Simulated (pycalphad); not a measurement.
## Phase fractions of Al-13.2Mg-1.75Mn (at.%)

Computed with pycalphad from the COST 507 light-alloy database (1999), at 1 atm. The database dates from 1999; later assessments differ in places, in temperatures and in the compounds included. Phase fractions are per mole of atoms.

| T (K) | liquid | AL4MN | AL6MN | fcc | ALMG_BETA | AL12MN |
|---|---|---|---|---|---|---|
| 1050 | 1.000 | - | - | - | - | - |
| 970 | 0.961 | 0.039 | - | - | - | - |
| 890 | 0.893 | - | 0.107 | - | - | - |
| 810 | (withheld) | - | (withheld) | (withheld) | - | - |
| 730 | - | - | 0.122 | 0.878 | - | - |
| 650 | - | - | 0.122 | (withheld) | (withheld) | - |
| 570 | - | - | 0.122 | 0.666 | 0.212 | - |
| 490 | - | - | 0.122 | 0.605 | 0.272 | - |
| 410 | - | - | - | 0.458 | 0.314 | 0.227 |

Q: Fill in the missing entries.

A: 
- 810, liquid: 0.369
- 810, AL6MN: 0.119
- 810, fcc: 0.512
- 650, fcc: 0.769
- 650, ALMG_BETA: 0.109

Database names, with the compositions (at.%) that they take in these runs: AL4MN: Al 80 Mn 20; AL6MN: Al 86 Mn 14; ALMG_BETA: Al 61 Mg 39; AL12MN: Al 92 Mn 8.
